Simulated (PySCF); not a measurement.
C3H8ClGe (SMILES [CH2][Ge]([CH3])([CH3])[Cl]), doublet, geometry from GFN2-xTB. Base run: PySCF with HF/STO-3G.

The PySCF input:
```python
from pyscf import gto, scf

mol = gto.M(
    atom='''
C    -0.683058    1.771764   -0.778812
Ge   -0.073933    0.028194   -0.258142
C     1.574757   -0.537788   -1.237480
C    -1.485424   -1.373487   -0.456514
Cl    0.426435    0.129532    1.806013
H    -0.720444    2.597804   -0.091916
H    -1.007504    1.985729   -1.780794
H     2.381282    0.166228   -1.058179
H     1.887664   -1.519139   -0.893913
H     1.383060   -0.584334   -2.304310
H    -1.096601   -2.335045   -0.135206
H    -2.350207   -1.128026    0.151938
H    -1.798429   -1.450397   -1.492470
''',
    basis='sto-3g',
    charge=0,
    spin=1,
    verbose=4,
)

mf = scf.UHF(mol)
mf.kernel()
```

Each row names what was changed in the base input (with any setting that the change needs).

| change | ΔE vs base (mEh) | SCF cycles | <S^2> |
|---|---|---|---|
| base | 0.000 | 11 | 0.767 |
| level_shift = 0.1 (with mf.max_cycle = 100) | 0.000 | 11 | 0.767 |
| diis_space = 12 | 0.000 | 11 | 0.767 |
| init_guess = huckel | 0.000 | 11 | 0.767 |
| init_guess = mod_huckel | 0.000 | 12 | 0.767 |
| DIIS = ADIIS | 0.000 | 19 | 0.767 |
| diis = off (with mf.max_cycle = 100) | 0.000 | 19 | 0.767 |
| conv_tol = 1e-7 | 0.000 | 8 | 0.767 |
| conv_tol_grad = 1e-3 | 0.000 | 11 | 0.767 |
| conv_tol = 1e-12 | 0.000 | 25 | 0.767 |
| conv_tol = 1e-6 | 0.000 | 7 | 0.767 |
| diis_space = 2 | 0.000 | 12 | 0.767 |
| diis_space = 20 | 0.000 | 11 | 0.767 |

Open shells are given as the SCF converged; they aren't shown to be the lowest states, and a large step between rows can be another state.
